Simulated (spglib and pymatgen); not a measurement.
```cif
data_Na8O18Si6Sr2
_chemical_formula_sum 'Na8 Sr2 Si6 O18'
_space_group_name_H-M_alt 'C2'
_space_group_IT_number 5
_space_group_name_Hall 'C 2y'
_cell_length_a 7.74499
_cell_length_b 10.93479
_cell_length_c 6.69400
_cell_angle_alpha 90.000
_cell_angle_beta 125.253
_cell_angle_gamma 90.000
loop_
_atom_site_label
_atom_site_type_symbol
_atom_site_symmetry_multiplicity
_atom_site_Wyckoff_symbol
_atom_site_fract_x
_atom_site_fract_y
_atom_site_fract_z
_atom_site_occupancy
Na1 Na 2 a 0.00000 0.50380 0.00000 1
Na2 Na 2 b 0.50000 0.47530 0.50000 1
Na3 Na 4 c 0.28980 0.26650 0.02640 1
Sr1 Sr 2 b 0.50000 0.00480 0.50000 1
Si1 Si 2 a 0.00000 0.03920 0.00000 1
Si2 Si 4 c 0.19620 0.23470 0.46460 1
O1 O 4 c 0.11200 0.13450 0.23850 1
O2 O 4 c 0.19500 0.96690 0.02910 1
O3 O 4 c 0.20470 0.37030 0.37580 1
O4 O 4 c 0.09590 0.67310 0.29960 1
O5 O 2 b 0.50000 0.73690 0.50000 1
```

### Question
Do the factor-group analysis of the Γ-point phonons.

### Answer
Point group 2, 17 atoms in the primitive cell, 51 modes. Γ = 23A + 28B. Acoustic: A + 2B. IR active: 22A + 26B. Raman active: 22A + 26B. Silent: none. (Labels as in phonopy's character tables, standard setting.)

The structure is the DFT-relaxed one (GGA, GGA+U or r2SCAN) of Materials Project entry mp-1105620. (spglib and pymatgen; tolerance 0.01 Å.)
